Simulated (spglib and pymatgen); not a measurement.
## YbCeS₃ in Cmcm

```cif
data_Ce4S12Yb4
_chemical_formula_sum 'Yb4 Ce4 S12'
_space_group_name_H-M_alt 'Cmcm'
_space_group_IT_number 63
_space_group_name_Hall '-C 2c 2'
_cell_length_a 3.86810
_cell_length_b 13.20129
_cell_length_c 9.24131
_cell_angle_alpha 90.000
_cell_angle_beta 90.000
_cell_angle_gamma 90.000
loop_
_atom_site_label
_atom_site_type_symbol
_atom_site_symmetry_multiplicity
_atom_site_Wyckoff_symbol
_atom_site_fract_x
_atom_site_fract_y
_atom_site_fract_z
_atom_site_occupancy
Yb1 Yb 4 a 0.00000 0.00000 0.00000 1
Ce1 Ce 4 c 0.00000 0.24957 0.75000 1
S1 S 8 f 0.00000 0.35016 0.07154 1
S2 S 4 c 0.00000 0.10623 0.25000 1
```

Question: Describe the stacking of atomic layers parallel to (010) and the surface mesh of an ideal cut.

Answer: Surface mesh 3.868 Å × 9.241 Å, angle 90.0°, area 35.75 Å². The stacking repeats (up to a lateral shift) every 6.601 Å. Layers (atoms within 0.1 Å grouped), per mesh:

```csv
layer,height (Å),atoms,gap to next (Å)
1,0.00,Yb2,1.40
2,1.40,S,0.58
3,1.98,S2,1.32
4,3.30,Ce2,1.32
5,4.62,S2,0.58
6,5.20,S,1.40
```

Structure: Materials Project mp-1079021, relaxed with DFT. By spglib and pymatgen, symprec 0.01 Å.
